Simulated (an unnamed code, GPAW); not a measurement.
# Geometry or basis: what sets the conductance of methylbenzenedithiol between two Al chains, part 3 of 4

Aim: the conductance of methylbenzenedithiol between two Al chains after relaxation, and whether geometry, basis or functional moves it most.

GPAW 26.7.0 and the unnamed code; unnamed-code plane waves; relaxation of the junction with the lead ends held (the session's first sound run).

So far, transmission at the Fermi level (one spin): step 4 (double-zeta polarised basis) 0.0129. Also open channels of the lead at the Fermi level (one spin): step 4 2.

### Step 5. GPAW, szp: basis = "szp(dzp)"

Level of this step: GPAW LCAO, PAW setups; Landauer transmission from Green's functions with principal layers (ASE), zero bias (GPAW).

The second zeta is dropped, the polarisation orbitals stay.

Input file run.py:

```python
import json
import numpy as np
from ase import Atoms
from ase.transport.calculators import TransportCalculator
from gpaw import GPAW, FermiDirac
from gpaw.lcao.tools import get_lcao_hamiltonian
from scipy.linalg import eigh

# The junction with lead layers at both ends, along the third cell vector
device = Atoms(
    ['Al', 'Al', 'Al', 'Al', 'Al', 'Al', 'Al', 'S', 'C', 'H', 'H', 'C', 'C', 'C', 'C', 'H', 'H', 'C', 'C', 'H', 'H', 'S', 'Al', 'Al', 'Al', 'Al', 'Al', 'Al', 'Al'],
    positions=[
        [8.18311, 5.59435, 1.20000],
        [8.18311, 5.59435, 3.60000],
        [8.18311, 5.59435, 6.00000],
        [8.18311, 5.59435, 8.40000],
        [8.18311, 5.59435, 10.80000],
        [9.31827, 6.75238, 12.77275],
        [8.60645, 6.14447, 15.21082],
        [9.43449, 7.30846, 16.94077],
        [8.63785, 6.68224, 18.40784],
        [6.64652, 6.46347, 17.57726],
        [10.46146, 6.82752, 19.54319],
        [7.27479, 6.35587, 18.46272],
        [9.40151, 6.57166, 19.57808],
        [6.71079, 5.91622, 19.65472],
        [8.84821, 6.14752, 20.79305],
        [10.75171, 6.33487, 21.80144],
        [5.65137, 5.66150, 19.68871],
        [7.47801, 5.80915, 20.82718],
        [9.70995, 6.06550, 22.01525],
        [9.70944, 5.04715, 22.44294],
        [9.35576, 6.75752, 22.80396],
        [6.61146, 5.20280, 22.25668],
        [7.63377, 5.39218, 24.23899],
        [6.75735, 4.46522, 26.49624],
        [8.18311, 5.59435, 28.27116],
        [8.18311, 5.59435, 30.67116],
        [8.18311, 5.59435, 33.07116],
        [8.18311, 5.59435, 35.47116],
        [8.18311, 5.59435, 37.87116]],
    cell=[[16.36622, 0.0, 0.0], [0.0, 11.18871, 0.0], [0.0, 0.0, 39.07116]],
    pbc=True)

# One principal layer of the lead: the first 4 atoms of the device
lead = Atoms(
    ['Al', 'Al', 'Al', 'Al'],
    positions=[
        [8.18311, 5.59435, 1.20000],
        [8.18311, 5.59435, 3.60000],
        [8.18311, 5.59435, 6.00000],
        [8.18311, 5.59435, 8.40000]],
    cell=[[16.36622, 0.0, 0.0], [0.0, 11.18871, 0.0], [0.0, 0.0, 9.6]],
    pbc=True)

settings = dict(mode='lcao', basis='szp(dzp)', xc='PBE', h=0.2,
                occupations=FermiDirac(0.1), maxiter=250,
                mixer=dict(beta=0.1, nmaxold=8, weight=100.0),
                convergence=dict(density=0.0001))
energies = np.arange(-2, 2 + 1e-9, 0.025)
eta = 0.0001
n1, n2 = 1, 1
# k and -k transmit alike, so half of the mesh across the current serves
mesh = [(i, j) for i in range(n1) for j in range(n2) if (i, j) <= (-i % n1, -j % n2)]
weights = np.array([1 if (i, j) == (-i % n1, -j % n2) else 2 for i, j in mesh]) / (n1 * n2)


def ground_state(atoms, size, txt):
    atoms.calc = GPAW(kpts={'size': size, 'gamma': True}, symmetry={'tolerance': 1e-3}, txt=txt, **settings)
    atoms.get_potential_energy()
    return atoms.calc.get_fermi_level()


def blocks(atoms, fermi, points, nz, cells):
    """H - E_F S and S between cell 0 and the cells above it, at each point across the current."""
    kz = np.arange(nz) / nz
    calc = atoms.calc.fixed_density(kpts=[(*k, z) for k in points for z in kz], symmetry='off', txt=None)
    H, S = get_lcao_hamiltonian(calc)
    H = (H - fermi * S).reshape(len(H), len(points), nz, *S.shape[1:])
    S = S.reshape(H.shape[1:])
    phases = [np.exp(-2j * np.pi * kz * R) / nz for R in cells]
    return [(np.einsum('skzij,z->ksij', H, p), np.einsum('kzij,z->kij', S, p)) for p in phases]


def pair(a, b):
    return np.block([[a, b], [b.T.conj(), a]])


def count_channels(h, s, cells, nk=240):
    """Half the number of times that the lead's bands cross each energy, unfolded to its shortest repeat."""
    b = len(h) // cells
    bands = []
    for k in (np.arange(nk + 1) + 0.5) / nk:
        hk, sk = h[:b, :b].copy(), s[:b, :b].copy()
        for R in range(1, cells):
            phase, block = np.exp(2j * np.pi * k * R), slice(R * b, (R + 1) * b)
            hk += h[:b, block] * phase + (h[:b, block] * phase).T.conj()
            sk += s[:b, block] * phase + (s[:b, block] * phase).T.conj()
        w, u = eigh(sk)
        x = u[:, w > 1e-5] / w[w > 1e-5]**0.5  # drop near-dependent combinations
        bands.append(np.r_[eigh(x.T.conj() @ hk @ x, eigvals_only=True), [1e9] * (w <= 1e-5).sum()])
    below = np.array(bands)[:, :, None] < energies
    return (below[1:] != below[:-1]).sum((0, 1)) / 2


fermi_lead = ground_state(lead, (1, 1, 12), 'lead.txt')
fermi_device = ground_state(device, (1, 1, 2), 'device.txt')
T, channels, eigen, tail, misfit, shifts = [], [], [], 0.0, 0.0, []
for first in range(0, len(mesh), 132):
    points = [(i / n1, j / n2) for i, j in mesh[first:first + 132]]
    (H0k, S0k), (H1k, S1k), (H2k, _) = blocks(lead, fermi_lead, points, 5, range(3))
    [(Hk, Sk)] = blocks(device, fermi_device, points, 2, [0])
    tail = max(tail, abs(H2k).max())
    for H0, S0, H1, S1, H, S in zip(H0k, S0k, H1k, S1k, Hk, Sk):
        n = len(S0)
        # Shift the lead onto the potential of the device's first layer
        shift = ((H[:, 0, 0] - H0[:, 0, 0]) / S0[0, 0]).real.mean()
        shifts.append(shift)
        misfit = max(misfit, abs(H[:, :n, :n] - H0 - shift * S0).max())
        Tk, Ck, Ek = [], [], []
        for s in range(len(H)):
            t = s % len(H0)  # a lead without moments serves both spins
            h1, s1 = pair(H0[t] + shift * S0, H1[t] + shift * S1), pair(S0, S1)
            leads = dict(h1=h1, s1=s1, energies=energies, eta=eta, eta1=eta, eta2=eta)
            calc = TransportCalculator(h=H[s], s=S, eigenchannels=3, **leads)
            Tk.append(calc.get_transmission())
            Ek.append(np.sort(calc.eigenchannels_ne, axis=0)[::-1])
            Ck.append(count_channels(h1, s1, 8))
        T.append(Tk)
        channels.append(Ck)
        eigen.append(Ek)
T, channels = np.array(T), np.array(channels)
mean, open_channels = np.einsum('kse,k->se', T, weights), np.einsum('kse,k->se', channels, weights)

print(f'basis functions: device {len(S)}, principal layer {n}')
print(f'Fermi level: lead {fermi_lead:.4f} eV, device {fermi_device:.4f} eV; lead shifted by {np.mean(shifts):.4f} eV')
print(f'largest coupling past the next layer {tail:.2e} eV, largest misfit of the first layer {misfit:.3f} eV')
print('  E-E_F (eV)   ' + 'T (one spin)  channels')
for e, t, c in zip(energies, mean.T, open_channels.T):
    print(f'{e:10.3f}  ', *[f'{x:11.4e}' for x in t], *[f'{x:9.4f}' for x in c])

kT = 8.617333e-5 * 300
fine = np.linspace(energies[0], energies[-1], 4001)
both = np.exp(np.interp(fine, energies, np.log(np.maximum(mean.sum(0) * 2 / len(mean), 1e-30))))
fermi = lambda mu: 1 / (1 + np.exp(np.clip((fine - mu) / kT, -200, 200)))
slope = fermi(0) * (1 - fermi(0)) / kT
G = np.trapezoid(both * slope, fine) / 2
seebeck = -np.trapezoid(both * slope * fine, fine) / (2 * G * 300) * 1e6
print(f'conductance at 300 K: {G:.5g} G0 a cell; thermopower {seebeck:.4g} uV/K')
bias = [0.1, 0.2, 0.5, 1.0, 1.5, 2.0]
current = [38.74 * np.trapezoid(both * (fermi(V / 2) - fermi(-V / 2)), fine) for V in bias]
for V, I in zip(bias, current):
    print(f'current from the zero-bias T(E) at {V} V: {I:.5g} uA')
zero = abs(energies).argmin()
json.dump(dict(energies=energies.tolist(), T=mean.tolist(), channels=open_channels.tolist(), G=G, seebeck=seebeck,
               bias=bias, current=current, tail=tail, misfit=misfit, shift=np.mean(shifts), n_device=len(S), n_lead=n,
               fermi=[fermi_lead, fermi_device], energy=device.get_potential_energy(),
               moments=device.get_magnetic_moments().tolist(), mesh=mesh, weights=weights.tolist(),
               T_k=T[:, :, zero].tolist(), eigen=np.array(eigen[0]).tolist()), open('result.json', 'w'))
```

Launch:

```console
$ OMP_NUM_THREADS=1 OPENBLAS_NUM_THREADS=1 python run.py
```

The log of the run:

```text
basis functions: device 231, principal layer 36
Fermi level: lead -4.2340 eV, device -3.9634 eV; lead shifted by 0.0287 eV
largest coupling past the next layer 1.40e-15 eV, largest misfit of the first layer 0.073 eV
  E-E_F (eV)   T (one spin)  channels
    -2.000    1.5319e-02    1.0000
    -1.975    2.0496e-02    1.0000
    -1.950    2.8184e-02    1.0000
    -1.925    3.9822e-02    1.0000
    -1.900    5.7722e-02    1.0000
    -1.875    8.5475e-02    1.0000
    -1.850    1.2817e-01    1.0000
    -1.825    1.9162e-01    1.0000
    -1.800    2.7912e-01    1.0000
    -1.775    3.8597e-01    1.0000
    -1.750    4.9746e-01    1.0000
    -1.725    5.9703e-01    1.0000
    -1.700    6.7646e-01    1.0000
    -1.675    7.3573e-01    1.0000
    -1.650    7.7646e-01    1.0000
    -1.625    7.9803e-01    1.0000
[...]
1.825    5.7644e-01    3.0000
     1.850    6.6452e-01    3.0000
     1.875    7.9350e-01    3.0000
     1.900    9.4919e-01    3.0000
     1.925    9.6442e-01    3.0000
     1.950    9.8443e-01    3.0000
     1.975    9.9778e-01    3.0000
     2.000    9.9051e-01    3.0000
conductance at 300 K: 0.01439 G0 a cell; thermopower -12.41 uV/K
current from the zero-bias T(E) at 0.1 V: 0.11082 uA
current from the zero-bias T(E) at 0.2 V: 0.21778 uA
current from the zero-bias T(E) at 0.5 V: 0.50023 uA
current from the zero-bias T(E) at 1.0 V: 0.9723 uA
current from the zero-bias T(E) at 1.5 V: 1.5849 uA
current from the zero-bias T(E) at 2.0 V: 2.3952 uA
```

This step gave:

- conductance: 0.01439 G₀
- thermopower: -12.41 μV/K
- largest coupling past the next principal layer: 1.40e-15 eV
- largest misfit of the first principal layer: 0.07327 eV
- shift that aligns the lead: 0.02866 eV
- basis functions of the junction: 231
- basis functions of a principal layer: 36
- transmission at the Fermi level (one spin): 0.01464

One spin. Table of transmission, zone mean by energy, zero at the Fermi level:

| energy (eV) | transmission, zone mean |
| --- | --- |
| -2.000 | 0.0153 |
| -1.900 | 0.0577 |
| -1.800 | 0.279 |
| -1.700 | 0.676 |
| -1.625 | 0.798 |
| -1.600 | 0.796 |
| -1.500 | 0.276 |
| -1.400 | 0.00798 |
| -1.300 | 1.7e-10 |
| -1.200 | 8.7e-12 |
| -1.100 | 2.0e-12 |
| -1.000 | 1.1e-12 |
| -0.900 | 2.4e-12 |
| -0.800 | 9.6e-12 |
| -0.700 | 0 |
| -0.600 | 0 |
| -0.500 | 0 |
| -0.400 | 1.0e-12 |
| -0.300 | 0.00192 |
| -0.200 | 0.00500 |
| -0.100 | 0.0110 |
| 0.000 | 0.0146 |
| 0.100 | 0.0161 |
| 0.200 | 0.0179 |
| 0.300 | 0.0208 |
| 0.400 | 0.0245 |
| 0.500 | 0.0279 |
| 0.600 | 0.0309 |
| 0.700 | 0.0337 |
| 0.800 | 0.0378 |
| 0.900 | 0.0427 |
| 1.000 | 0.0491 |
| 1.100 | 0.0580 |
| 1.200 | 0.0708 |
| 1.300 | 0.0890 |
| 1.400 | 0.113 |
| 1.500 | 0.145 |
| 1.600 | 0.197 |
| 1.700 | 0.300 |
| 1.800 | 0.503 |
| 1.900 | 0.949 |
| 2.000 | 0.991 |

Crossings of the lead's bands, unfolded to its shortest repeat. Table of open channels, zone mean by energy, zero at the Fermi level:

| energy (eV) | open channels, zone mean |
| --- | --- |
| -2.000 | 1 |
| -1.900 | 1 |
| -1.800 | 1 |
| -1.700 | 1 |
| -1.600 | 1 |
| -1.500 | 1 |
| -1.400 | 1 |
| -1.300 | 0 |
| -1.200 | 0 |
| -1.100 | 0 |
| -1.000 | 0 |
| -0.900 | 0 |
| -0.800 | 0 |
| -0.700 | 0 |
| -0.600 | 0 |
| -0.500 | 0 |
| -0.400 | 0 |
| -0.300 | 2 |
| -0.200 | 2 |
| -0.100 | 2 |
| 0.000 | 2 |
| 0.100 | 2 |
| 0.200 | 2 |
| 0.300 | 2 |
| 0.400 | 2 |
| 0.500 | 2 |
| 0.600 | 2 |
| 0.700 | 2 |
| 0.800 | 3 |
| 0.900 | 3 |
| 1.000 | 3 |
| 1.100 | 3 |
| 1.200 | 3 |
| 1.300 | 3 |
| 1.400 | 3 |
| 1.500 | 3 |
| 1.600 | 3 |
| 1.700 | 3 |
| 1.800 | 3 |
| 1.900 | 3 |
| 2.000 | 3 |

Not self-consistent under bias; the bias window is split evenly. The current through one cell, from the zero-bias transmission by bias:

| bias (V) | current through one cell, from the zero-bias transmission (μA) |
| --- | --- |
| 0.100 | 0.111 |
| 0.200 | 0.218 |
| 0.500 | 0.500 |
| 1.000 | 0.972 |
| 1.500 | 1.58 |
| 2.000 | 2.40 |

Table of transmission of the three most open eigenchannels by energy, zero at the Fermi level:

| energy (eV) | channel 1 | channel 2 | channel 3 |
| --- | --- | --- | --- |
| -2.000 | 0.0153 | 0 | 0 |
| -1.900 | 0.0577 | 0 | 0 |
| -1.800 | 0.279 | 0 | 0 |
| -1.700 | 0.676 | 0 | 0 |
| -1.600 | 0.796 | 0 | 0 |
| -1.500 | 0.276 | 0 | 0 |
| -1.400 | 0.00798 | 0 | 0 |
| -1.300 | 1.7e-10 | 0 | 0 |
| -1.200 | 8.7e-12 | 0 | 0 |
| -1.100 | 2.0e-12 | 0 | 0 |
| -1.000 | 1.1e-12 | 0 | 0 |
| -0.900 | 2.4e-12 | 0 | 0 |
| -0.800 | 9.6e-12 | 0 | 0 |
| -0.700 | 0 | 0 | 0 |
| -0.600 | 0 | 0 | 0 |
| -0.500 | 0 | 0 | 0 |
| -0.400 | 0 | 0 | 0 |
| -0.300 | 0.00188 | 4.3e-5 | 0 |
| -0.200 | 0.00490 | 1.0e-4 | 0 |
| -0.100 | 0.0108 | 2.2e-4 | 0 |
| 0.000 | 0.0142 | 4.0e-4 | 0 |
| 0.100 | 0.0155 | 5.7e-4 | 0 |
| 0.200 | 0.0172 | 7.1e-4 | 0 |
| 0.300 | 0.0200 | 8.6e-4 | 0 |
| 0.400 | 0.0234 | 0.00104 | 0 |
| 0.500 | 0.0267 | 0.00125 | 0 |
| 0.600 | 0.0294 | 0.00147 | 0 |
| 0.700 | 0.0321 | 0.00167 | 1.2e-12 |
| 0.800 | 0.0358 | 0.00199 | 5.3e-6 |
| 0.900 | 0.0399 | 0.00279 | 3.4e-5 |
| 1.000 | 0.0452 | 0.00388 | 5.9e-5 |
| 1.100 | 0.0523 | 0.00559 | 8.3e-5 |
| 1.200 | 0.0625 | 0.00819 | 1.1e-4 |
| 1.300 | 0.0773 | 0.0116 | 1.3e-4 |
| 1.400 | 0.0986 | 0.0144 | 1.4e-4 |
| 1.500 | 0.130 | 0.0148 | 1.3e-4 |
| 1.600 | 0.184 | 0.0131 | 1.1e-4 |
| 1.700 | 0.287 | 0.0121 | 5.2e-5 |
| 1.800 | 0.486 | 0.0169 | 8.8e-7 |
| 1.900 | 0.878 | 0.0714 | 1.5e-4 |
| 2.000 | 0.986 | 0.00406 | 4.9e-4 |

The conductance, 0.0144 G₀, lies 14 % above that of the dzp run.

### Step 6. GPAW, sz: basis = "sz(dzp)"

The minimal basis is the cheapest rung: no second zeta and no polarisation.

run.py, as its differences from that of step 5:

```diff
@@ -55,3 +55,3 @@
 
-settings = dict(mode='lcao', basis='szp(dzp)', xc='PBE', h=0.2,
+settings = dict(mode='lcao', basis='sz(dzp)', xc='PBE', h=0.2,
                 occupations=FermiDirac(0.1), maxiter=250,
```

The log of the run:

```text
basis functions: device 98, principal layer 16
Fermi level: lead -4.5131 eV, device -4.2048 eV; lead shifted by 0.0371 eV
largest coupling past the next layer 1.46e-15 eV, largest misfit of the first layer 0.089 eV
  E-E_F (eV)   T (one spin)  channels
    -2.000    3.6401e-02    1.0000
    -1.975    5.6238e-02    1.0000
    -1.950    8.9700e-02    1.0000
[...]
1.975    8.3046e-01    3.0000
     2.000    8.9596e-01    3.0000
conductance at 300 K: 0.018342 G0 a cell; thermopower -11.93 uV/K
current from the zero-bias T(E) at 0.1 V: 0.14124 uA
current from the zero-bias T(E) at 0.2 V: 0.27749 uA
current from the zero-bias T(E) at 0.5 V: 0.63505 uA
current from the zero-bias T(E) at 1.0 V: 1.2145 uA
current from the zero-bias T(E) at 1.5 V: 1.9515 uA
current from the zero-bias T(E) at 2.0 V: 2.8584 uA
```

Numbers from this step:

```
conductance                                    : 0.01834 G₀
thermopower                                    : -11.93 μV/K
largest coupling past the next principal layer : 1.46e-15 eV
largest misfit of the first principal layer    : 0.08917 eV
shift that aligns the lead                     : 0.03713 eV
basis functions of the junction                : 98
basis functions of a principal layer           : 16
transmission at the Fermi level (one spin)     : 0.01867
```

The conductance, 0.0183 G₀, lies 45 % above that of the dzp run.

### Step 7. revPBE in the dzp basis: xc = "revPBE"

Back in the dzp basis, the functional changes from PBE to revPBE, to set the spread between functionals beside that between bases.

run.py, as its differences from that of step 6:

```diff
@@ -55,3 +55,3 @@
 
-settings = dict(mode='lcao', basis='sz(dzp)', xc='PBE', h=0.2,
+settings = dict(mode='lcao', basis='dzp', xc='revPBE', h=0.2,
                 occupations=FermiDirac(0.1), maxiter=250,
```

The log of the run:

```text
basis functions: device 329, principal layer 52
Fermi level: lead -3.6641 eV, device -3.4169 eV; lead shifted by 0.0187 eV
largest coupling past the next layer 1.13e-15 eV, largest misfit of the first layer 0.063 eV
  E-E_F (eV)   T (one spin)  channels
    -2.000    4.8187e-03    1.0000
    -1.975    5.8213e-03    1.0000
    -1.950    7.1741e-03    1.0000
[...]
1.975    9.0875e-02    3.0000
     2.000    9.9205e-02    3.0000
conductance at 300 K: 0.011882 G0 a cell; thermopower -9.809 uV/K
current from the zero-bias T(E) at 0.1 V: 0.091611 uA
current from the zero-bias T(E) at 0.2 V: 0.18058 uA
current from the zero-bias T(E) at 0.5 V: 0.41524 uA
current from the zero-bias T(E) at 1.0 V: 0.75463 uA
current from the zero-bias T(E) at 1.5 V: 1.1454 uA
current from the zero-bias T(E) at 2.0 V: 1.5895 uA
```

Numbers from this step:

| Quantity | Value |
| --- | --- |
| conductance | 0.01188 G₀ |
| thermopower | -9.809 μV/K |
| largest coupling past the next principal layer | 1.13e-15 eV |
| largest misfit of the first principal layer | 0.06346 eV |
| shift that aligns the lead | 0.01868 eV |
| basis functions of the junction | 329 |
| basis functions of a principal layer | 52 |
| transmission at the Fermi level (one spin) | 0.01205 |

One spin. The transmission, zone mean by energy, zero at the Fermi level:

energy (eV), transmission, zone mean and a bar:
```
   -2.000      0.005 
   -1.800      0.038 ##
   -1.600      0.423 ######################
   -1.550      0.477 #########################
   -1.400      0.291 ###############
   -1.350      0.570 ##############################
   -1.200      0.000 
   -1.000      0.000 
   -0.800      0.000 
   -0.600      0.000 
   -0.400      0.000 
   -0.200      0.005 
    0.000      0.012 #
    0.200      0.014 #
    0.400      0.017 #
    0.600      0.020 #
    0.800      0.022 #
    1.000      0.025 #
    1.200      0.032 ##
    1.400      0.043 ##
    1.600      0.043 ##
    1.800      0.055 ###
    2.000      0.099 #####
```

The conductance, 0.0119 G₀, lies 6.2 % below that of the dzp run.

(Part 3 of 4 ends here.)

[Logs are printed without paths, hosts, clocks, repeated set-up lines and the standing remarks that a program may print on its own settings, such as how far it seeks lower states.]

[Hosts, paths, dates, database ids (printed as entryN), source tags and the programs' standing remarks are cut or masked in the printed files.]
